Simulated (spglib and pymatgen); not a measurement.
Space group Pnma (No. 62); a = 9.7260 Å, b = 2.9531 Å, c = 4.7476 Å, α = β = γ = 90.00°

```tsv
atom	site	symmetry	x	y	z
Li	4c	.m.	0.0107	0.7500	0.2287
Ru	4c	.m.	0.2443	0.2500	0.0384
N	4c	.m.	0.3645	0.2500	0.3612
```

Q: Generate every atomic position in the conventional cell.

A: 12 atoms, in fractional coordinates:

```csv
atom,x,y,z
Li,0.0107,0.7500,0.2287
Li,0.4893,0.2500,0.7287
Li,0.5107,0.7500,0.2713
Li,0.9893,0.2500,0.7713
Ru,0.2443,0.2500,0.0384
Ru,0.2557,0.7500,0.5384
Ru,0.7443,0.2500,0.4616
Ru,0.7557,0.7500,0.9616
N,0.1355,0.7500,0.8612
N,0.3645,0.2500,0.3612
N,0.6355,0.7500,0.6388
N,0.8645,0.2500,0.1388
```

Coordinates from mp-1029251 of the Materials Project (computed, not measured). By spglib and pymatgen, symprec 0.01 Å.
